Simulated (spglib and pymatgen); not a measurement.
## BiRhO3 in Pnma

Space group Pnma (No. 62); a = 5.921 Å, b = 7.812 Å, c = 5.440 Å, α = β = γ = 90.00°

```
atom  site  symmetry       x       y       z
----  ----  --------  ------  ------  ------
Bi      4c       .m.  0.0667  0.2500  0.9826
Rh      4b        -1  0.0000  0.0000  0.5000
O       8d         1  0.1874  0.5467  0.1743
O       4c       .m.  0.4539  0.2500  0.1206
```

### Question
List all atoms of the conventional cell.

### Answer
20 atoms, in fractional coordinates:

```
atom       x       y       z
----  ------  ------  ------
Bi    0.0667  0.2500  0.9826
Bi    0.4333  0.7500  0.4826
Bi    0.5667  0.2500  0.5174
Bi    0.9333  0.7500  0.0174
Rh    0.0000  0.0000  0.5000
Rh    0.0000  0.5000  0.5000
Rh    0.5000  0.0000  0.0000
Rh    0.5000  0.5000  0.0000
O     0.1874  0.5467  0.1743
O     0.1874  0.9533  0.1743
O     0.3126  0.0467  0.6743
O     0.3126  0.4533  0.6743
O     0.6874  0.5467  0.3257
O     0.6874  0.9533  0.3257
O     0.8126  0.0467  0.8257
O     0.8126  0.4533  0.8257
O     0.0461  0.7500  0.6206
O     0.4539  0.2500  0.1206
O     0.5461  0.7500  0.8794
O     0.9539  0.2500  0.3794
```

Structure: Materials Project mp-573119, relaxed with DFT. (spglib and pymatgen; tolerance 0.01 Å.)
